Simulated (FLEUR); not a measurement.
## How far to go with the basis cutoff: Li2Se (I4mm, 3 atoms in the cell)

```
Li2Se
1.0
    0.00000     2.98500     2.98500
    2.98500     0.00000     2.98500
    2.98500     2.98500     0.00000
Li Se
2 1
Direct
  0.25000   0.25000   0.25000
  0.75000   0.75000   0.75000
  0.00838   0.00838   0.99162
```

Level of theory: LDA (Perdew-Zunger), all-electron FLAPW (FLEUR), scalar-relativistic valence run with FLEUR.

Base settings: Kmax = 3.8 1/bohr; GmaxXC = 11.4 1/bohr; xcFunctional = pz; jspins = 1; l_soc = F; mode = hist; fermiSmearingEnergy = 0.00036749 Htr; mesh (inpgen div1-3) = 3 3 3; inpgen gamma flag = false; Gmax = 11.4 1/bohr.

Moved along: Gmax, GmaxXC.

The second cell is the first with its lattice scaled by 0.98.

The mesh stays at the base's, so the ladder's end is converged at best in this setting alone.

Only quantities that move along the ladder and can be compared are tabulated; the gap is left out on so coarse a mesh.

The starting cell has typed, rounded lattice constants, without a prior relaxation at this level. Its lattice was rescaled by up to half a per cent. One atom was moved a little off its site on purpose. Values depend on the basis (sphere radii, cutoffs, local orbitals), which need not be converged.

```csv
Kmax,free energy less the last step's (meV/atom),energy of the compressed cell less the first (meV/atom)
2.25 1/bohr,217.99,-24.81
2.4 1/bohr,126.78,3.81
2.55 1/bohr,68.09,-6.05
2.69 1/bohr,43.46,-0.33
2.82 1/bohr,26.76,-3.11
2.94 1/bohr,18.64,-2.48
3.18 1/bohr,8.17,-2.73
3.4 1/bohr,4.01,-2.53
3.6 1/bohr,2.18,-2.70
3.8 1/bohr,1.45,-2.84
3.99 1/bohr,0.85,-2.85
4.16 1/bohr,0.57,-2.83
4.42 1/bohr,0.28,-2.89
4.65 1/bohr,0.13,-2.91
5.03 1/bohr,0.00,-2.94
```

Coarsest Kmax that holds the energy of the compressed cell less the first within 2 meV/atom of the last step, with all finer ones: 2.82 1/bohr; the step before is off by 2.6 meV/atom.

Coarsest Kmax that holds the free energy within 5 meV/atom of the last step, with all finer ones: 3.4 1/bohr; the step before is off by 8.2 meV/atom.

The energy difference between the two cells stays within 1 meV/atom of the last step's from 2.82 1/bohr on, the total only from 3.99 1/bohr on: much of the error is common to both cells and cancels.
